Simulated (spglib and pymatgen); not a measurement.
Simulated powder pattern, Fe Kα, λ = 1.93735 Å (kinematic, ideal powder, no thermal factors, no anomalous dispersion; the 14 strongest lines at most, above 1 %, up to 2θ = 90°):

```csv
2θ (°),I/Imax (%)
12.50,63
23.58,52
24.42,100
26.78,54
30.08,67
30.33,44
32.82,80
34.75,48
36.70,99
39.79,47
41.79,57
41.97,41
50.04,87
55.09,56
```

Problem. Which structure gives this pattern?
A. CsCeSiS4, Pnma (No. 62), a = 18.0056 Å, b = 6.7233 Å, c = 6.5372 Å, α = β = γ = 90.00°
B. CsTbSiS4, P2₁2₁2₁ (No. 19), a = 6.3975 Å, b = 6.7421 Å, c = 17.8420 Å, α = β = γ = 90.00°
C. CsTmSiS4, P2₁2₁2₁ (No. 19), a = 6.3611 Å, b = 6.7153 Å, c = 18.0070 Å, α = β = γ = 90.00°
D. CsEuSiS4, P2₁2₁2₁ (No. 19), a = 6.5589 Å, b = 6.8581 Å, c = 17.7975 Å, α = β = γ = 90.00°

Solution. D, CsEuSiS4, P2₁2₁2₁ (No. 19), a = 6.5589 Å, b = 6.8581 Å, c = 17.7975 Å, α = β = γ = 90.00°

Other candidates: CsTbSiS4, DFT-relaxed, Materials Project mp-1194142; CsTmSiS4, DFT-relaxed, Materials Project mp-1194326; CsCeSiS4, DFT-relaxed, Materials Project mp-1194418.

The structure is the DFT-relaxed one (GGA, GGA+U or r2SCAN) of Materials Project entry mp-1192887. (spglib and pymatgen; tolerance 0.01 Å.)
